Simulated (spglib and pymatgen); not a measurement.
A powder of Ho(PRu)₂ is tetragonal.

Simulated powder pattern, Cu Kα, λ = 1.54184 Å (kinematic, ideal powder, no thermal factors, no anomalous dispersion; the 18 strongest lines at most, above 1 %, up to 2θ = 90°):

| 2θ (°) | I/Imax (%) |
|---|---|
| 23.99 | 30 |
| 36.13 | 33 |
| 36.80 | 100 |
| 37.99 | 16 |
| 44.98 | 38 |
| 50.08 | 2.8 |
| 51.61 | 8.5 |
| 53.44 | 11 |
| 59.00 | 16 |
| 60.30 | 16 |
| 65.50 | 12 |
| 67.86 | 16 |
| 72.36 | 8.6 |
| 77.15 | 3.6 |
| 77.56 | 22 |
| 78.30 | 7.6 |
| 81.24 | 3.3 |
| 89.40 | 2.6 |

Question: Assign Miller indices and find the cell.

Answer: Centring I, a = b = 4.031 Å, c = 9.473 Å, α = β = γ = 90.00°. Lines: 23.99° (101), 36.13° (103), 36.80° (112), 37.99° (004), 44.98° (200), 50.08° (114), 51.61° (211), 53.44° (105), 59.00° (213), 60.30° (204), 65.50° (220), 67.86° (116), 72.36° (215), 77.15° (303), 77.56° (312), 78.30° (224), 81.24° (008), 89.40° (305). The structure behind the pattern has space group I4/mmm (No. 139); the lines alone need not fix it.

Coordinates from mp-567458 of the Materials Project (computed, not measured). Analysis: spglib and pymatgen, 0.01 Å.
